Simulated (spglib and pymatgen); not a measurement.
Space group P2₁/m (No. 11); a = 4.8964 Å, b = 5.5687 Å, c = 9.3360 Å, α = γ = 90.00°, β = 100.59°

| atom | site | symmetry | x | y | z |
|---|---|---|---|---|---|
| Ta | 2e | m | 0.3788 | 0.7500 | 0.1223 |
| Ta | 2e | m | 0.7878 | 0.2500 | 0.3727 |
| Pt | 2e | m | 0.2073 | 0.2500 | 0.6280 |
| Pt | 4f | 1 | 0.2916 | 0.5013 | 0.3772 |
| Pt | 4f | 1 | 0.1201 | 0.0012 | 0.8742 |
| Pt | 2e | m | 0.3925 | 0.2500 | 0.1243 |

Task: List all atoms of the conventional cell.

Result: 16 atoms, in fractional coordinates:

| atom | x | y | z |
|---|---|---|---|
| Ta | 0.3788 | 0.7500 | 0.1223 |
| Ta | 0.6212 | 0.2500 | 0.8777 |
| Ta | 0.2122 | 0.7500 | 0.6273 |
| Ta | 0.7878 | 0.2500 | 0.3727 |
| Pt | 0.2073 | 0.2500 | 0.6280 |
| Pt | 0.7927 | 0.7500 | 0.3720 |
| Pt | 0.2917 | 0.5013 | 0.3772 |
| Pt | 0.2917 | 0.9987 | 0.3772 |
| Pt | 0.7083 | 0.0013 | 0.6228 |
| Pt | 0.7083 | 0.4987 | 0.6228 |
| Pt | 0.1201 | 0.0012 | 0.8742 |
| Pt | 0.1201 | 0.4988 | 0.8742 |
| Pt | 0.8799 | 0.5012 | 0.1258 |
| Pt | 0.8799 | 0.9988 | 0.1258 |
| Pt | 0.3925 | 0.2500 | 0.1243 |
| Pt | 0.6075 | 0.7500 | 0.8757 |

The structure is the DFT-relaxed one (GGA, GGA+U or r2SCAN) of Materials Project entry mp-567638. Analysis: spglib and pymatgen, 0.01 Å.
